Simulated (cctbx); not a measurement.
# What is wrong with this refinement?

Cell a = 6.5450 Å, b = 6.5450 Å, c = 9.2500 Å, α = 90.00°, β = 90.00°, γ = 120.00°; space group P-31m (no. 162). The compound is SrCaCo4S8.

The data are simulated with cctbx, not measured: Cu Kα, λ = 1.54184 Å, to d = 0.83 Å, 95 % of the full sphere, strongest reflection 40000 counts, noise from counting, a 4 % proportional error and a noise floor of 2 counts (s.d.); no absorption, and some extinction, which the refinements don't model.

An anisotropic refinement with weights 1/σ² prints:

```text
Rint 0.035, 253 unique reflections to 0.83 A
cycle     R1     wR2    GooF  max shift (A)
   1  0.0370  0.1172   5.164   0.00108
   2  0.0147  0.0451   1.989   0.00002
final R1 0.0147 wR2 0.0451 GooF 1.989  parameters 15  data/parameter 16.9
atom        x        y        z      Ueq    occ   su(xyz)  su(Uiso or U11)
Sr1    0.00000  0.00000  0.00000   0.0155  1.000  0.00000  0.0002
Fe1    0.66667  0.33333  0.23913   0.0202  1.000  0.00006  0.0003
Ca1    0.00000  0.00000  0.50000   0.0143  1.000  0.00000  0.0004
S1     0.66667  0.33333  0.00000   0.0243  1.000  0.00000  0.0005
S2     0.33287  0.00000  0.30648   0.0158  1.000  0.00008  0.0003
difference map: max 0.43 min -0.54 rms 0.07
Q1    0.0000  0.0000  0.2764    2    0.45  2.07 A from Ca1
Q2    0.3333  0.6667  0.3224    4    0.22  0.77 A from Fe1
Q3    0.0000  0.4232  0.1353    6    0.17  1.69 A from S2
Q4    0.0000  0.1305  0.3840    6    0.17  1.37 A from Ca1
Q5    0.0000  0.4376  0.6440    6    0.15  1.57 A from S2
Q6    0.0000  0.1722  0.8318    6    0.15  1.92 A from Sr1
```

Q: Accept it or mend it, and why?

Mend it. The fault: wrong element: Fe1 is Co. Against the right model at the same level, R1 goes from 0.0091 to 0.0147 and GooF from 0.97 to 1.99 and the top difference peak, 0.5 e/Å³, lies 2.07 Å from Ca1. Fe1 has 1 electron too few, yet its U moves the other way: dispersion, the scale or a false minimum can outweigh the electron count.

The compound is SrCaCo4S8. The right model at the same level gives:

```text
Rint 0.035, 253 unique reflections to 0.83 A
cycle     R1     wR2    GooF  max shift (A)
   1  0.0302  0.0969   4.268   0.00072
   2  0.0091  0.0221   0.973   0.00000
final R1 0.0091 wR2 0.0221 GooF 0.973  parameters 15  data/parameter 16.9
atom        x        y        z      Ueq    occ   su(xyz)  su(Uiso or U11)
Sr1    0.00000  0.00000  0.00000   0.0157  1.000  0.00000  0.0001
Co1    0.66667  0.33333  0.23919   0.0176  1.000  0.00003  0.0001
Ca1    0.00000  0.00000  0.50000   0.0151  1.000  0.00000  0.0002
S1     0.66667  0.33333  0.00000   0.0240  1.000  0.00000  0.0002
S2     0.33291  0.00000  0.30641   0.0158  1.000  0.00004  0.0001
difference map: max 0.12 min -0.27 rms 0.05
Q1    0.2459  0.4749  0.1855   12    0.12  1.20 A from Co1
Q2    0.0000  0.2421  0.8841    6    0.12  1.91 A from Sr1
Q3    0.1127  0.5675  0.1680   12    0.12  1.42 A from Co1
Q4    0.2192  0.4298  0.3427   12    0.11  1.29 A from S2
Q5    0.2257  0.4515  0.5000    6    0.11  2.20 A from S2
Q6    0.0000  0.1287  0.3938    6    0.10  1.29 A from Ca1
```

This is a model crystal, built by substitution and not relaxed, with assumed displacement parameters.

What the underlying runs cost (cctbx, SrCaCo4S8), all on 1 thread of Arm Neoverse N1, shared host:

| run | wall time |
| --- | --- |
| refinement | 0.53 s |
| refinement (altered settings) | 0.56 s |

[Middle refinement cycles are left out of these outputs.]

[Logs are printed without paths, hosts, clocks, repeated set-up lines and the standing remarks that a program may print on its own settings, such as how far it seeks lower states.]
